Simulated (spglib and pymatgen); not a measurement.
## Sr2NCl in R-3m

Space group R-3m, hexagonal axes (No. 166); a = b = 3.893 Å, c = 21.116 Å, α = β = 90.00°, γ = 120.00°

```json
[
 {"atom": "Sr", "site": "6c", "symmetry": "3m", "x": "0.0000", "y": "0.0000", "z": "0.2304"},
 {"atom": "N", "site": "3b", "symmetry": "-3m", "x": "0.0000", "y": "0.0000", "z": "0.5000"},
 {"atom": "Cl", "site": "3a", "symmetry": "-3m", "x": "0.0000", "y": "0.0000", "z": "0.0000"}
]
```

In the conventional cell, repeated periodically, the Sr atom at (0.0000, 0.0000, 0.2304) of the first cell is replaced by Sc; no atom relaxes.

Which space group has the crystal after this change?

Trigonal, point group 3m (order 6, from 12), Pearson symbol hP12. (No energy is implied.) Sites in one of the equivalent settings:

Space group P3m1 (No. 156); a = 3.8931 Å, b = 3.8931 Å, c = 21.1165 Å, α = 90.00°, β = 90.00°, γ = 120.00°

```tsv
atom	site	symmetry	x	y	z
Sr	1a	3m.	0.0000	0.0000	0.7696
Sr	1b	3m.	0.3333	0.6667	0.8971
N	1c	3m.	0.6667	0.3333	0.8333
Cl	1a	3m.	0.0000	0.0000	0.0000
Sr	1c	3m.	0.6667	0.3333	0.1029
Sc	1a	3m.	0.0000	0.0000	0.2304
N	1b	3m.	0.3333	0.6667	0.1667
Cl	1c	3m.	0.6667	0.3333	0.3333
Sr	1b	3m.	0.3333	0.6667	0.4363
Sr	1c	3m.	0.6667	0.3333	0.5637
N	1a	3m.	0.0000	0.0000	0.5000
Cl	1b	3m.	0.3333	0.6667	0.6667
```

The structure is the DFT-relaxed one (GGA, GGA+U or r2SCAN) of Materials Project entry mp-23033. (spglib and pymatgen; tolerance 0.01 Å.)
